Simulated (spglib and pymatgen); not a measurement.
## Rb₂NaTiF₆ in Fm-3m

```cif
data_F24Na4Rb8Ti4
_chemical_formula_sum 'Rb8 Na4 Ti4 F24'
_space_group_name_H-M_alt 'Fm-3m'
_space_group_IT_number 225
_space_group_name_Hall '-F 4 2 3'
_cell_length_a 8.66527
_cell_length_b 8.66527
_cell_length_c 8.66527
_cell_angle_alpha 90.000
_cell_angle_beta 90.000
_cell_angle_gamma 90.000
loop_
_atom_site_label
_atom_site_type_symbol
_atom_site_symmetry_multiplicity
_atom_site_Wyckoff_symbol
_atom_site_fract_x
_atom_site_fract_y
_atom_site_fract_z
_atom_site_occupancy
Rb1 Rb 8 c 0.25000 0.25000 0.25000 1
Na1 Na 4 b 0.50000 0.50000 0.50000 1
Ti1 Ti 4 a 0.00000 0.00000 0.00000 1
F1 F 24 e 0.00000 0.00000 0.23073 1
```

How many optical modes are there at Γ, of which symmetry, and which show in IR and Raman spectra?

Point group m-3m, 10 atoms in the primitive cell, 30 modes. Γ = A1g + Eg + T1g + 2T2g + 5T1u + T2u. Acoustic: T1u. IR active: 4T1u. Raman active: A1g + Eg + 2T2g. Silent: T1g + T2u. (Labels as in phonopy's character tables, standard setting.)

The structure is the DFT-relaxed one (GGA, GGA+U or r2SCAN) of Materials Project entry mp-15626. (spglib and pymatgen; tolerance 0.01 Å.)
